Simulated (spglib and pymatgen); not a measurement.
Tb2CrSbO7: one structure

```cif
data_Cr4O28Sb4Tb8
_chemical_formula_sum 'Tb8 Cr4 Sb4 O28'
_space_group_name_H-M_alt 'Imma'
_space_group_IT_number 74
_space_group_name_Hall '-I 2b 2'
_cell_length_a 7.26835
_cell_length_b 7.36130
_cell_length_c 10.28257
_cell_angle_alpha 90.000
_cell_angle_beta 90.000
_cell_angle_gamma 90.000
loop_
_atom_site_label
_atom_site_type_symbol
_atom_site_symmetry_multiplicity
_atom_site_Wyckoff_symbol
_atom_site_fract_x
_atom_site_fract_y
_atom_site_fract_z
_atom_site_occupancy
Tb1 Tb 4 d 0.25000 0.25000 0.75000 1
Tb2 Tb 4 a 0.00000 0.00000 0.00000 1
Cr1 Cr 4 c 0.25000 0.25000 0.25000 1
Sb1 Sb 4 b 0.00000 0.00000 0.50000 1
O1 O 4 e 0.00000 0.75000 0.12770 1
O2 O 4 e 0.00000 0.25000 0.15990 1
O3 O 4 e 0.00000 0.25000 0.58180 1
O4 O 16 j 0.29540 0.03790 0.12600 1
```

Question: With the formal charges Tb +3, Cr +3, Sb +5, O -2, give the electrostatic site potentials and the Ewald energy per formula unit.

Answer: Ewald energy -437.98 eV per Tb2CrSbO7 (-42259 kJ/mol). Potentials: Tb (4d) -30.77 V, Tb (4a) -31.51 V, Cr (4c) -37.30 V, Sb (4b) -49.89 V, O (4e at 0.000, 0.750, 0.128) 22.12 V, O (4e at 0.000, 0.250, 0.160) 19.38 V, O (4e at 0.000, 0.250, 0.582) 27.58 V, O (16j) 23.70 V (zero of potential: the cell average). This is the point-charge term alone, without repulsion, polarisation or covalency.

Structure: Materials Project mp-1217731, relaxed with DFT. Worked out with spglib and pymatgen to 0.01 Å.
